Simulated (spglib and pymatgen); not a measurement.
**TmAu in Cmcm**

Space group Cmcm (No. 63); a = 3.649 Å, b = 10.778 Å, c = 4.588 Å, α = 90.00°, β = 90.00°, γ = 90.00°

```
atom  site  symmetry       x       y       z
----  ----  --------  ------  ------  ------
Tm      4c       m2m  0.0000  0.1391  0.7500
Au      4c       m2m  0.0000  0.5888  0.2500
```

Problem. Describe the stacking of atomic layers parallel to (001) and the surface mesh of an ideal cut.

Solution. Surface mesh 3.649 Å × 5.689 Å, angle 108.7°, area 19.67 Å². The stacking repeats (up to a lateral shift) every 4.588 Å. Layers (atoms within 0.1 Å grouped), per mesh:

| layer | height (Å) | atoms | gap to next (Å) |
|---|---|---|---|
| 1 | 0.00 | Au Tm | 2.29 |
| 2 | 2.29 | Au Tm | 2.29 |

The structure is the DFT-relaxed one (GGA, GGA+U or r2SCAN) of Materials Project entry mp-1017507. (spglib and pymatgen; tolerance 0.01 Å.)
